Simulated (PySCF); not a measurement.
Gas-phase reaction: 2 Ga(CH3)2NH2 = 2 GaH + 6 H2 + N2 + C4H2

Energies from PySCF, thermal terms from the rigid-rotor harmonic-oscillator model, ideal gas at 1 bar. † marks an energy on the PBE0/def2-TZVP geometry and frequencies; other levels use their own. MP2 and CCSD(T) freeze the core. 6-31G* has spherical d functions here. All species are closed-shell singlets. B3LYP is the form with VWN-RPA correlation. Ga: all electrons, no relativistic terms. Ga(CH3)2NH2, GaH: computed as isolated molecules; such fragments, hydroxides, amides, oligomers or adducts are transient or little studied in the gas. MP2 isn't extrapolated to the basis-set limit. CCSD(T) isn't extrapolated to the basis-set limit.

| level | ΔH°(298 K), kJ |
|---|---|
| B3LYP/6-31G* | 909 |
| B3LYP/def2-TZVP† | (withheld) |
| CCSD(T)/def2-SVP† | 961 |
| HF/def2-TZVP† | 894 |
| M06-2X/def2-TZVP† | (withheld) |
| MP2/def2-SVP† | 1010 |
| MP2/def2-TZVPP† | (withheld) |
| PBE/def2-SVP | (withheld) |
| r2SCAN/def2-TZVP† | 1070 |
| LDA/def2-TZVP† | 1296 |
| ωB97M-V/def2-TZVP† | 1021 |

Complete the blanks.


- B3LYP/def2-TZVP†, ΔH°(298 K), kJ: 908
- M06-2X/def2-TZVP†, ΔH°(298 K), kJ: 1025
- MP2/def2-TZVPP†, ΔH°(298 K), kJ: 1063
- PBE/def2-SVP, ΔH°(298 K), kJ: 1044
